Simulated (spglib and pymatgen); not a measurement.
Space group P6₃/mmc (No. 194); a = 3.966 Å, b = 3.966 Å, c = 16.398 Å, α = 90.00°, β = 90.00°, γ = 120.00°

```
atom  site  symmetry       x       y       z
----  ----  --------  ------  ------  ------
Pr      2a      -3m.  0.0000  0.0000  0.0000
Pr      2b      -6m2  0.0000  0.0000  0.2500
Ni      4f       3m.  0.3333  0.6667  0.1244
P       4f       3m.  0.6667  0.3333  0.1253
```

Task: List the strongest reflections for Ag Kα radiation (λ = 0.560885 Å).

Result: Simulated powder pattern, Ag Kα, λ = 0.560885 Å (kinematic, ideal powder, no thermal factors, no anomalous dispersion; the 30 strongest lines at most, above 1 %, up to 2θ = 30°):

```
2θ (°)  d (Å)  I/Imax (%)          hkl
------  -----  ----------  -----------
7.85    4.100         2.3       (0004)
9.37    3.435          23   (1 0 -1 0)
9.57    3.362         2.2   (1 0 -1 1)
11.07   2.908         1.7   (1 0 -1 3)
12.23   2.633         100   (1 0 -1 4)
15.73   2.050          13       (0008)
16.26   1.983          36   (1 1 -2 0)
18.08   1.785         2.2   (1 1 -2 4)
18.34   1.760         8.3   (1 0 -1 8)
18.80   1.717         3.9   (2 0 -2 0)
20.40   1.584          24   (2 0 -2 4)
22.70   1.425          27   (1 1 -2 8)
24.60   1.316         3.5   (2 0 -2 8)
24.95   1.298         3.4   (2 1 -3 0)
25.52   1.270          12  (1 0 -1 12)
26.19   1.238          22   (2 1 -3 4)
28.36   1.145         6.6   (3 0 -3 0)
29.63   1.097         4.1   (2 1 -3 8)
```

Coordinates from mp-1102807 of the Materials Project (computed, not measured). Analysis: spglib and pymatgen, 0.01 Å.
